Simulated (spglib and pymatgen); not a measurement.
Simulated powder pattern, Co Kα, λ = 1.79026 Å (kinematic, ideal powder, no thermal factors, no anomalous dispersion; the 14 strongest lines at most, above 1 %, up to 2θ = 90°):

```tsv
2θ (°)	I/Imax (%)
25.96	18
36.04	36
36.95	18
38.16	72
39.56	100
43.82	69
44.83	27
53.38	30
54.47	95
55.00	14
57.76	44
60.83	40
74.11	21
85.18	15
```

**Question.** Pick the candidate that matches the pattern.
A. Ni2SnP, Pnma (No. 62), a = 13.0578 Å, b = 3.5365 Å, c = 5.0319 Å, α = β = γ = 90.00°
B. Y2Ni2Sn, Immm (No. 71), a = 4.2715 Å, b = 5.5957 Å, c = 8.2928 Å, α = β = γ = 90.00°
C. Pr2Ni2Sn, Immm (No. 71), a = 4.3683 Å, b = 5.7419 Å, c = 8.6742 Å, α = β = γ = 90.00°
D. Tb2Ni2Sn, Immm (No. 71), a = 4.2541 Å, b = 5.6255 Å, c = 8.3016 Å, α = β = γ = 90.00°

**Answer.** A, Ni2SnP, Pnma (No. 62), a = 13.0578 Å, b = 3.5365 Å, c = 5.0319 Å, α = β = γ = 90.00°

Other candidates: Y2Ni2Sn, DFT-relaxed, Materials Project mp-1068331; Tb2Ni2Sn, DFT-relaxed, Materials Project mp-1068217; Pr2Ni2Sn, DFT-relaxed, Materials Project mp-1068489.

The structure is the DFT-relaxed one (GGA, GGA+U or r2SCAN) of Materials Project entry mp-504909. (spglib and pymatgen; tolerance 0.01 Å.)
